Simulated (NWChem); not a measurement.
Species: CH₅NSi₂; SMILES C1=N[SiH2][SiH2]1

```xyz
9

C      1.3509    -0.3952     0.0000
N      1.2034     0.8827     0.0000
Si    -0.5922     1.0862     0.0000
Si    -0.3789    -1.2484     0.0000
H      2.3699    -0.8317     0.0000
H     -1.0844     1.8044     1.2134
H     -1.0844     1.8044    -1.2134
H     -0.7037    -2.0651     1.2124
H     -0.7037    -2.0651    -1.2124
```
Atoms are numbered in this order, from 1.

Results from NWChem. Pople sets run with spherical d functions. Geometry: optimised at PBE0/def2-SVP. Vzz is the largest principal value of the second derivative of the potential at the nucleus (NWChem prints the opposite sign); η is the asymmetry. Non-relativistic.

```csv
level,Vzz N2 (a.u.),η N2
B3LYP/6-31G*,?,0.90
B3LYP/def2-SVP,-0.985,0.92
Hartree-Fock/def2-TZVP,1.164,0.92
Hartree-Fock/6-31G*,-1.062,0.97
```

Question: Some entries are withheld; supply them.

Answer: 
- B3LYP/6-31G*, Vzz N2 (a.u.): -0.943
